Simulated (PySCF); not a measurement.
Gas-phase reaction: 2 InH + InF3 = 3 InF + 2 H

Method: PySCF energies plus ideal-gas RRHO corrections (1 bar). † marks an energy on the PBE0/def2-TZVP geometry and frequencies. Open shells (unrestricted): H (multiplicity 2); the rest are closed-shell singlets. B3LYP is the form with VWN-RPA correlation. In: scalar-relativistic def2 core potential, no spin-orbit coupling. InH: computed as isolated molecules; such fragments, hydroxides, amides, oligomers or adducts are transient or little studied in the gas. The harmonic model lacks anharmonicity and excited electronic states, which grow with temperature; levels with a mode under 35 cm⁻¹ are left out.

ΔH° and ΔS° at 298 K: B3LYP/def2-TZVP† 92 kJ, 213 J/K; BLYP/def2-TZVP† 69 kJ, 213 J/K; PBE0/def2-QZVP† 101 kJ, 213 J/K; ωB97M-V/def2-TZVP† 124 kJ, 213 J/K; ωB97X-V/def2-TZVP† 129 kJ, 213 J/K.

Q: With the heat capacities included, give log10 K (1 bar) at 800, 1600, 1800, 2000, 2500 K from B3LYP/def2-TZVP†, BLYP/def2-TZVP†, PBE0/def2-QZVP†, ωB97M-V/def2-TZVP†, ωB97X-V/def2-TZVP†.

A: 
```
T (K)  B3LYP/def2-TZVP†  BLYP/def2-TZVP†  PBE0/def2-QZVP†  ωB97M-V/def2-TZVP†  ωB97X-V/def2-TZVP†
-----  ----------------  ---------------  ---------------  ------------------  ------------------
800                 5.4              6.8              4.8                 3.2                 3.0
1600                8.5              9.3              8.2                 7.4                 7.3
1800                8.9              9.5              8.6                 7.9                 7.8
2000                9.1              9.7              8.9                 8.3                 8.2
2500                9.6             10.1              9.4                 9.0                 8.9
```
